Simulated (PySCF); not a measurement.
Gas-phase reaction: TiCl4 + HCl + 2 HO2 = TiOCl2 + 3 HOCl

Energies from PySCF, thermal terms from the rigid-rotor harmonic-oscillator model, ideal gas at 1 bar. 'Table' is the NASA 1993 thermochemical table (part measured, part estimated). After a fit of one offset per element over all species, the range-separated, M06-2X, PBE0/def2-QZVP and CCSD(T)/def2-TZVPP enthalpies, where run, lie to one side of the table for TiOCl2 (-50 kJ/mol): a fault of the table's entry, another state or a shared error of the levels is possible; this was not checked at source. † marks an energy on the PBE0/def2-TZVP geometry and frequencies; other levels use their own. MP2 and CCSD(T) freeze the core. Open shells (unrestricted): HO2 (multiplicity 2); the rest are closed-shell singlets. MP2 isn't extrapolated to the basis-set limit. CCSD(T) isn't extrapolated to the basis-set limit. The table's entry may be an old estimate for HO2, TiOCl2, HOCl (not checked at source). Warning, large T1 diagnostic: TiCl4, TiOCl2 (CCSD(T)/def2-SVP†). Warning, point group unlike the PBE0 one: TiOCl2 (PBE/def2-SVP).

```
level               ΔH°(298 K), kJ
------------------  --------------
table                         61.4
BLYP/def2-TZVP†               49.2
CCSD(T)/def2-SVP†             71.3
MP2/def2-TZVPP†         (withheld)
PBE/def2-SVP            (withheld)
PBE0/def2-SVP†               116.4
PBE0/def2-TZVP          (withheld)
LDA/def2-TZVP†          (withheld)
ωB97M-V/def2-TZVP†            32.5
```

Task: Fill in the missing entries.

Result: 
- MP2/def2-TZVPP†, ΔH°(298 K), kJ: -81.1
- PBE/def2-SVP, ΔH°(298 K), kJ: 102.9
- PBE0/def2-TZVP, ΔH°(298 K), kJ: 64.3
- LDA/def2-TZVP†, ΔH°(298 K), kJ: 28.8
